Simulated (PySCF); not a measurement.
Gas-phase reaction: 4 CH2F → 2 F + C2H6 + 2 CHF

Computed with PySCF (xtb for GFN2) and rigid-rotor harmonic-oscillator thermochemistry at 1 bar. † marks an energy on the PBE0/def2-TZVP geometry and frequencies; other levels use their own. MP2 freezes the core. 6-31G* has spherical d functions here. Open shells (unrestricted): CH2F (multiplicity 2), F (multiplicity 2); the rest are closed-shell singlets. GFN2 has no spin-polarisation term. Spin-orbit splitting is ignored; it lowers the true energy and changes the entropy of F. B3LYP is the form with VWN-RPA correlation. CH2F, CHF: computed as isolated molecules; such fragments, hydroxides, amides, oligomers or adducts are transient or little studied in the gas. MP2 isn't extrapolated to the basis-set limit.

MP2/def2-TZVPP† gives ΔH°(298 K) = 534 kJ.

### Question
What do PBE0/def2-TZVP, B3LYP/6-31G*, GFN2-xTB give?

### Answer
PBE0/def2-TZVP: 554 kJ; B3LYP/6-31G*: 518 kJ; GFN2-xTB: 394 kJ. For scale, ΔH°(298 K) is 534 kJ at this level, 487 kJ at ωB97M-V/def2-TZVP†, and runs from 372 to 688 kJ over the 20 levels computed.
